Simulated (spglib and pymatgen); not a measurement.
```cif
data_Al8Fe8Tm8
_chemical_formula_sum 'Tm8 Al8 Fe8'
_space_group_name_H-M_alt 'Amm2'
_space_group_IT_number 38
_space_group_name_Hall 'A 2 -2'
_cell_length_a 8.68028
_cell_length_b 5.34927
_cell_length_c 9.14034
_cell_angle_alpha 90.000
_cell_angle_beta 90.000
_cell_angle_gamma 90.000
loop_
_space_group_symop_operation_xyz
  'x, y, z'
  '-x, -y, z'
  '-x, y, z'
  'x, -y, z'
  'x, y+1/2, z+1/2'
  '-x, -y+1/2, z+1/2'
  '-x, y+1/2, z+1/2'
  'x, -y+1/2, z+1/2'
loop_
_atom_site_label
_atom_site_type_symbol
_atom_site_symmetry_multiplicity
_atom_site_Wyckoff_symbol
_atom_site_fract_x
_atom_site_fract_y
_atom_site_fract_z
_atom_site_occupancy
Tm1 Tm 4 c 0.30400 0.00000 0.33352 1
Tm2 Tm 4 c 0.17599 0.00000 0.66885 1
Al1 Al 4 c 0.23663 0.00000 0.99547 1
Al2 Al 4 e 0.50000 0.25291 0.08685 1
Fe1 Fe 2 b 0.50000 0.50000 0.33447 1
Fe2 Fe 4 d 0.00000 0.23230 0.41159 1
Fe3 Fe 2 a 0.00000 0.00000 0.17298 1
```

Decompose the zone-centre vibrations into irreducible representations and say which are IR or Raman active.

Point group mm2, 12 atoms in the primitive cell, 36 modes. Γ = 12A1 + 5A2 + 10B1 + 9B2. Acoustic: A1 + B1 + B2. IR active: 11A1 + 9B1 + 8B2. Raman active: 11A1 + 5A2 + 9B1 + 8B2. Silent: none. (Labels as in phonopy's character tables, standard setting.)

The structure is the DFT-relaxed one (GGA, GGA+U or r2SCAN) of Materials Project entry mp-1216694. By spglib and pymatgen, symprec 0.01 Å.
